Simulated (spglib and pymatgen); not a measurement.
Space group Pbcm (No. 57); a = 6.1140 Å, b = 6.9218 Å, c = 10.6951 Å, α = β = γ = 90.00°

```csv
atom,site,symmetry,x,y,z
Ho,4c,2..,0.6162,0.2500,0.0000
Ho,4d,..m,0.1561,0.4720,0.2500
Si,4c,2..,0.1220,0.2500,0.0000
S,4d,..m,0.4767,0.1868,0.2500
O,8e,1,0.2850,0.4335,0.0289
O,8e,1,0.0393,0.7378,0.1227
```

Question: Compute the powder pattern for Cu Kα radiation (λ = 1.54184 Å).

Answer: Simulated powder pattern, Cu Kα, λ = 1.54184 Å (kinematic, ideal powder, no thermal factors, no anomalous dispersion; the 30 strongest lines at most, above 1 %, up to 2θ = 90°):

```
2θ (°)  I/Imax (%)          hkl
------  ----------  -----------
21.09          100        (111)
22.08           61        (102)
25.60           35        (112)
29.66           34        (120)
30.77           95        (022)
31.80           26        (113)
32.01           33        (210)
33.11           39        (211)
33.52           61        (004)
36.25           38        (212)
39.32           12        (220)
41.02           24        (213)
41.85           17        (130)
42.73           13  (131)+(024)
45.36           40        (124)
46.87           15        (115)
47.02           32        (214)
47.76           25        (302)
49.65           11        (312)
52.08           11        (320)
52.56           37        (232)
52.91           13        (040)
54.64           12        (134)
58.02           10        (142)
58.22           17        (026)
64.10           11        (044)
69.49           21        (422)
74.01           13        (236)
85.05           12        (254)
88.97           11        (426)
```

Coordinates from mp-17366 of the Materials Project (computed, not measured). (spglib and pymatgen; tolerance 0.01 Å.)
